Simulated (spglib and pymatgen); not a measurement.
TiCo2: cubic, a = 6.6888 Å, b = 6.6888 Å, c = 6.6888 Å, α = 90.00°, β = 90.00°, γ = 90.00°.

Question: Give the spacings of the planes (3 -2 1) and (123) and the angle between them.

Answer: d(3 -2 1) = 1.788 Å, d(123) = 1.788 Å, angle between normals 81.8°; both lie in the zone [-1 -1 1].

Question: Compute d for (223) and (2 3 -2) and their interplanar angle.

Answer: d(223) = 1.622 Å, d(2 3 -2) = 1.622 Å, angle between normals 76.4°; both lie in the zone [-13 10 2].

Question: Give the spacings of the planes (320) and (210) and the angle between them.

Answer: d(320) = 1.855 Å, d(210) = 2.991 Å, angle between normals 7.1°; both lie in the zone [0 0 -1].

Coordinates from mp-695 of the Materials Project (computed, not measured). (spglib and pymatgen; tolerance 0.01 Å.)
